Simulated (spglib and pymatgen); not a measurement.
An unreduced description of a crystal follows.

```xyz
12
Lattice="0.2208 -8.2479 3.4784 1.9464 -5.1578 -4.3324 6.7412 -10.0322 -5.8856" Properties=species:S:1:pos:R:3 pbc="T T T"
K      4.6400   -10.1571    -5.2048
K      3.3062    -6.8400    -4.1762
O      5.5648   -15.6342    -2.7305
O      1.3638    -8.8085     0.8788
O      4.8568   -11.2787    -2.4490
O      5.3151   -12.7289    -5.6344
O      2.6021    -9.6108    -3.1721
O      2.8519   -12.5161    -0.2681
Pd     6.1416   -14.4994    -6.3009
Pd     2.0254   -10.7456     0.3984
Pr     5.8367   -13.2908    -3.2480
Pr     7.1251   -16.8286    -4.2077
```

Task: Determine the space group and list the independent atoms.

Result: Monoclinic, point group 2/m, Pearson symbol mS24; the primitive cell holds 12 atoms. Sites, in one of the equivalent choices of origin:

Space group C2/m (No. 12); a = 13.4435 Å, b = 3.9897 Å, c = 7.5907 Å, α = γ = 90.00°, β = 105.11°

```csv
atom,site,symmetry,x,y,z
K,4i,m,0.3567,0.0000,0.4346
Pr,4i,m,0.1496,0.5000,0.0796
Pd,4i,m,0.0065,0.0000,0.7724
O,4i,m,0.3318,0.5000,0.1340
O,4i,m,0.1521,0.0000,0.2806
O,4i,m,0.4933,0.0000,0.1903
```

Structure: Materials Project mp-560569, relaxed with DFT. Worked out with spglib and pymatgen to 0.01 Å.
